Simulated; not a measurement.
Level of theory: frozen-core CCSD(T)/def2-TZVPP // B3LYP-D3(BJ)/def2-TZVP run with an electronic-structure code.

Input for the program:
```yaml
crystal:
  periodic: [false, false, false]
  atoms:
    - { symbol: O, position_ang: [1.287697, -0.236259, 0.011936] }
    - { symbol: Si, position_ang: [-0.347994, -0.176931, 0.039225] }
    - { symbol: Cl, position_ang: [-1.021342, 1.706622, 0.563462] }
    - { symbol: H, position_ang: [1.769754, 0.345166, -0.582078] }
    - { symbol: H, position_ang: [-0.936619, -0.464442, -1.282817] }
    - { symbol: H, position_ang: [-0.773624, -1.132878, 1.070247] }
basis:
  gaussian: { orbitals: def2-TZVPP }
correlation:
  method: ccsd_t
```

Output:

```
Functional definition: HF
925 factors; integrals over basis functions are off by at most 1.2e-3 eV
mean field evaluation 1: about -22452.3647 eV, gradient 3.5e1 eV
mean field evaluation 2: about -22452.5407 eV, gradient 3.6e1 eV
mean field evaluation 4: about -22454.9802 eV, gradient 2.5e0 eV
mean field evaluation 8: about -22455.0146 eV, gradient 1.8e-1 eV
mean field evaluation 16: about -22453.9234 eV, gradient 2.3e1 eV
mean field -22455.01471072 eV, -825.2065700632 hartree, gradient 3.2e-6 eV, S^2 0.000000; 0 other end points of the search recorded, 0 dependent functions left out
11 core orbitals not correlated
reference -22455.01471072 eV, -825.2065700632 hartree; 10, 10 occupied and 136, 136 virtual orbitals, 925 factors
second order -15.08932607 eV of doubles, -0.00000000 eV of singles
cycle   1  -15.56541109 eV  change   -4.8e-1 eV  update   7.7e-2
cycle   2  -15.91483581 eV  change   -3.5e-1 eV  update   2.2e-2
cycle   3  -15.98558158 eV  change   -7.1e-2 eV  update   1.1e-2
cycle   4  -15.97771996 eV  change    7.9e-3 eV  update   2.2e-3
cycle   5  -15.97727079 eV  change    4.5e-4 eV  update   9.6e-4
cycle   6  -15.97751459 eV  change   -2.4e-4 eV  update   2.7e-4
cycle   7  -15.97739058 eV  change    1.2e-4 eV  update   9.6e-5
cycle   8  -15.97739012 eV  change    4.6e-7 eV  update   2.7e-5
cycle   9  -15.97739386 eV  change   -3.7e-6 eV  update   8.8e-6
perturbative correction -0.57937320 eV, -0.0212915724 hartree
Total energy: -22471.57147778 eV, -825.8150200302 hartree
```

Cost: around 28 core-seconds (rough).
